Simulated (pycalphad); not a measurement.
CALPHAD calculation (pycalphad, COST 507 light-alloy database (1999)), 1 atm. These are 1990s assessments: newer ones move some temperatures and phases. Amounts are mole fractions of atoms.

Problem. Give the equilibrium state of Zn-6Cr (at.%) at 827 °C.

Solution. 
```
T = 1100.00 K, P = 101325 Pa, N = 1 mol of atoms
G = -66370 J/mol, H = 31965 J/mol, S = 89.39 J/(mol K)  (SER reference)
chemical potentials (J/mol): Zn -67896, Cr -42459
phase             fraction      x(Zn)      x(Cr)
LIQUID              0.9759     0.9632     0.0368
BCC_A2              0.0241   3.92e-05     1.0000
```

Problem. Give the equilibrium state of Zn-6Cr (at.%) at 377 °C.

Solution. 
```
T = 650.00 K, P = 101325 Pa, N = 1 mol of atoms
G = -31080 J/mol, H = 8846 J/mol, S = 61.43 J/(mol K)  (SER reference)
chemical potentials (J/mol): Zn -31609, Cr -22795
phase             fraction      x(Zn)      x(Cr)
CRZN17              0.7200     0.9444     0.0556
CRZN13              0.2800     0.9286     0.0714
```

Database names, with the compositions (at.%) that they take in these runs: CRZN13: Zn 93 Cr 7; CRZN17: Zn 94 Cr 6. BCC_A2 is bcc.
